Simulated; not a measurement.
DFT, PBE, plane waves, the program's default PAW files: BaCuSF, atoms displaced (from the phase in space group 129, mp-1080650) (F2S2Cu2Ba2), 8 atoms, spin-polarised from a ferromagnetic start (1 μB on Cu), ending non-magnetic. Basis and mesh were picked for this test and aren't claimed converged.

```
Quantity                                                           Value
---------------------------------------  -------------------------------
cell                                     4.13, 4.13, 9.11 Å; 90, 90, 90°
distance to the nearest atom                              2.36 to 2.63 Å
task                                                        single point
k mesh                                                             4×4×2
hamiltonian.xc                                                       pbe
kind of files                                                        paw
scf.occupations.method                                       fermi_dirac
scf.occupations.width                                            0.05 eV
output.forces                                                       true
magnetization.spin_polarized                                        true
binding of workers (--pin)                                           off
k-point pools (--kpoint-pools)                                         1
memory maximum (--max-ram)                                          8GiB
accuracy                                                medium (default)
basis.precision                                           auto (default)
basis.xc_grid                                                2 (default)
scf.eigensolver.kind                                      auto (default)
scf.mixing.algorithm                                      auto (default)
scf.mixing.preconditioner                                 auto (default)
scf.convergence.dr2_threshold                            1e-07 (default)
scf.lower_state_search                                   light (default)
k-points after symmetry (for each spin)                               20
bands at the start                                                    52
electrons                                                             84
plane waves at Γ                                                    3039
cutoff (eV)                                                          420
FFT grid                                                        30×30×64
symmetry operations                                                    1
```

One run each. The counts of a restarted run leave out the earlier run.

All on 4 threads. Base settings, kept where nothing else is said: earlier_run = none (default) (scf.initial_density.chi_scale, scf.initial_density.normalization, checkpoint.read, checkpoint.density_extrapolation, kpoints.initial_grid not set). The settings tried:
- checkpoint.read = first.ck, earlier_run = first_atom_moved_ang=0.1 orbitals_saved=false
- checkpoint.read = first.ck, earlier_run = first_atom_moved_ang=0 orbitals_saved=true scf.convergence.dr2_threshold=0.001
- checkpoint.read = first.ck, earlier_run = first_atom_moved_ang=0.03 orbitals_saved=false
- checkpoint.read = first.ck, earlier_run = first_atom_moved_ang=0.1 orbitals_saved=false, checkpoint.density_extrapolation = follow_atoms
- scf.initial_density.chi_scale = 0, scf.initial_density.normalization = cell
- scf.initial_density.chi_scale = 0.1
- the base settings
- checkpoint.read = first.ck, earlier_run = first_atom_moved_ang=0.3 orbitals_saved=false
- checkpoint.read = first.ck, earlier_run = first_atom_moved_ang=0 orbitals_saved=false kpoints.mp_grid.grid=2×2×1
- checkpoint.read = first.ck, earlier_run = first_atom_moved_ang=0 orbitals_saved=false hamiltonian.xc=lda
- checkpoint.read = first.ck, earlier_run = first_atom_moved_ang=0 orbitals_saved=false scf.convergence.dr2_threshold=0.001
- kpoints.initial_grid = auto
- checkpoint.read = first.ck, earlier_run = first_atom_moved_ang=0.1 orbitals_saved=false, checkpoint.density_extrapolation = none
- checkpoint.read = first.ck, earlier_run = first_atom_moved_ang=0.03 orbitals_saved=true, checkpoint.density_extrapolation = none

Question: Predict which of these converge in the fewest SCF iterations (all cycles of the run, searches included).

Answer: Fewest SCF iterations (all cycles of the run, searches included): checkpoint.read = first.ck, earlier_run = first_atom_moved_ang=0 orbitals_saved=false scf.convergence.dr2_threshold=0.001 (2); checkpoint.read = first.ck, earlier_run = first_atom_moved_ang=0 orbitals_saved=true scf.convergence.dr2_threshold=0.001 (2). Most among those that reach the base run's result: kpoints.initial_grid = auto (33). All converged.

| setting | SCF iterations (all cycles of the run, searches included) | applications of H to a band | end |
|---|---|---|---|
| checkpoint.read = first.ck, earlier_run = first_atom_moved_ang=0 orbitals_saved=false scf.convergence.dr2_threshold=0.001 | 2 | 25225 | converged |
| checkpoint.read = first.ck, earlier_run = first_atom_moved_ang=0 orbitals_saved=true scf.convergence.dr2_threshold=0.001 | 2 | 15475 | converged |
| checkpoint.read = first.ck, earlier_run = first_atom_moved_ang=0.03 orbitals_saved=false | 9 | 46657 | converged |
| checkpoint.read = first.ck, earlier_run = first_atom_moved_ang=0.1 orbitals_saved=false | 9 | 48129 | converged |
| checkpoint.read = first.ck, earlier_run = first_atom_moved_ang=0 orbitals_saved=false hamiltonian.xc=lda | 10 | 49172 | converged |
| checkpoint.read = first.ck, earlier_run = first_atom_moved_ang=0 orbitals_saved=false kpoints.mp_grid.grid=2×2×1 | 10 | 47684 | converged |
| checkpoint.read = first.ck, earlier_run = first_atom_moved_ang=0.3 orbitals_saved=false | 11 | 53223 | converged |
| checkpoint.read = first.ck, earlier_run = first_atom_moved_ang=0.03 orbitals_saved=true, checkpoint.density_extrapolation = none | 11 | 51779 | converged |
| checkpoint.read = first.ck, earlier_run = first_atom_moved_ang=0.1 orbitals_saved=false, checkpoint.density_extrapolation = none | 13 | 62032 | converged |
| the base settings | 16 | 73397 | converged |
| checkpoint.read = first.ck, earlier_run = first_atom_moved_ang=0.1 orbitals_saved=false, checkpoint.density_extrapolation = follow_atoms | 16 | 77540 | converged |
| scf.initial_density.chi_scale = 0, scf.initial_density.normalization = cell | 18 | 81523 | converged |
| scf.initial_density.chi_scale = 0.1 | 19 | 113822 | converged |
| kpoints.initial_grid = auto | 33 | 89723 | converged |

Keys are those of the program.
